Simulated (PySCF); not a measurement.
Gas-phase reaction: 2 SiH3 + H2 + C4H8 (trans-2-butene) ⇌ 2 (CH3)2SiH2

Computed with PySCF and rigid-rotor harmonic-oscillator thermochemistry at 1 bar. † marks an energy on the PBE0/def2-TZVP geometry and frequencies; other levels use their own. MP2 freezes the core. 6-31G* has spherical d functions here. Open shells (unrestricted): SiH3 (multiplicity 2); the rest are closed-shell singlets. B3LYP is the form with VWN-RPA correlation. MP2 isn't extrapolated to the basis-set limit; its ΔH°(298 K) is -517.9 kJ in def2-SVP and -561.9 kJ in def2-TZVPP. The harmonic model lacks anharmonicity and excited electronic states, which grow with temperature; levels with a mode under 35 cm⁻¹ are left out. Internal rotation in C4H8 (trans-2-butene), (CH3)2SiH2 is treated as a harmonic vibration of one conformer, which makes the entropy rough.

| level | ΔE electronic, kJ | ΔH°(298 K), kJ | ΔS°(298 K), J/K | ΔG°(1200 K), kJ |
|---|---|---|---|---|
| B3LYP/6-31G* | -549 | -507 | -261 | -194 |
| B3LYP/def2-TZVP† | -559 | -518 | -262 | -206 |
| HF/6-31G* | -497 | -455 | -262 | -141 |
| MP2/def2-SVP† | -558 | -518 | -262 | -206 |
| PBE/def2-SVP | -556 | -516 | -262 | -203 |
| PBE/def2-TZVP† | -566 | -526 | -262 | -214 |
| PBE0/def2-QZVP† | -589 | -549 | -262 | -237 |
| PBE0/def2-TZVP | -586 | -546 | -262 | -234 |
| r2SCAN/def2-TZVP† | -579 | -538 | -262 | -226 |
| ωB97M-V/def2-TZVP† | -614 | -574 | -262 | -262 |
| ωB97X-V/def2-TZVP† | -614 | -573 | -262 | -261 |
ΔH° is lowest at ωB97M-V/def2-TZVP† and highest at HF/6-31G*. No reference value is set beside these.
